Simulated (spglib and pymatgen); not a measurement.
```cif
data_Bi2O8Pd4
_chemical_formula_sum 'Bi2 Pd4 O8'
_space_group_name_H-M_alt 'P-1'
_space_group_IT_number 2
_space_group_name_Hall '-P 1'
_cell_length_a 5.70035
_cell_length_b 6.09247
_cell_length_c 6.41259
_cell_angle_alpha 114.531
_cell_angle_beta 95.890
_cell_angle_gamma 111.679
loop_
_atom_site_label
_atom_site_type_symbol
_atom_site_symmetry_multiplicity
_atom_site_Wyckoff_symbol
_atom_site_fract_x
_atom_site_fract_y
_atom_site_fract_z
_atom_site_occupancy
Bi1 Bi 2 i 0.13858 0.75841 0.35459 1
Pd1 Pd 1 a 0.00000 0.00000 0.00000 1
Pd2 Pd 1 e 0.50000 0.50000 0.00000 1
Pd3 Pd 1 h 0.50000 0.50000 0.50000 1
Pd4 Pd 1 d 0.50000 0.00000 0.00000 1
O1 O 2 i 0.64360 0.39542 0.22746 1
O2 O 2 i 0.16122 0.13919 0.35627 1
O3 O 2 i 0.48042 0.12948 0.75358 1
O4 O 2 i 0.12321 0.35395 0.01014 1
```

Q: Decompose the zone-centre vibrations into irreducible representations and say which are IR or Raman active.

A: Point group -1, 14 atoms in the primitive cell, 42 modes. Γ = 15Ag + 27Au. Acoustic: 3Au. IR active: 24Au. Raman active: 15Ag. Silent: none. (Labels as in phonopy's character tables, standard setting.)

Coordinates from mp-1104660 of the Materials Project (computed, not measured). By spglib and pymatgen, symprec 0.01 Å.
